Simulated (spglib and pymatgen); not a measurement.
Space group Pnma (No. 62); a = 5.5476 Å, b = 7.6701 Å, c = 5.3523 Å, α = 90.00°, β = 90.00°, γ = 90.00°

```
atom  site  symmetry       x       y       z
----  ----  --------  ------  ------  ------
Ca      4c       .m.  0.0589  0.2500  0.9847
Ru      4b        -1  0.0000  0.0000  0.5000
O       8d         1  0.2027  0.5474  0.1983
O       4c       .m.  0.4739  0.2500  0.0941
```

The cell is strained by +2 % along [110]; perpendicular directions and fractional coordinates are kept.

**Question.** Which space group has the crystal after this change?

**Answer.** Monoclinic, point group 2/m (order 4, from 8), Pearson symbol mP20. Sites in one of the equivalent settings:

Space group P2₁/c (No. 14); a = 7.7712 Å, b = 5.3523 Å, c = 5.5860 Å, α = γ = 90.00°, β = 91.08°

| atom | site | symmetry | x | y | z |
|---|---|---|---|---|---|
| Ca | 4e | 1 | 0.2500 | 0.4847 | 0.4411 |
| Ru | 2c | -1 | 0.0000 | 0.0000 | 0.5000 |
| Ru | 2d | -1 | 0.5000 | 0.0000 | 0.5000 |
| O | 4e | 1 | 0.0474 | 0.1983 | 0.2027 |
| O | 4e | 1 | 0.4526 | 0.1983 | 0.2027 |
| O | 4e | 1 | 0.2500 | 0.5941 | 0.0262 |

The structure is the DFT-relaxed one (GGA, GGA+U or r2SCAN) of Materials Project entry mp-20947. Analysis: spglib and pymatgen, 0.01 Å.
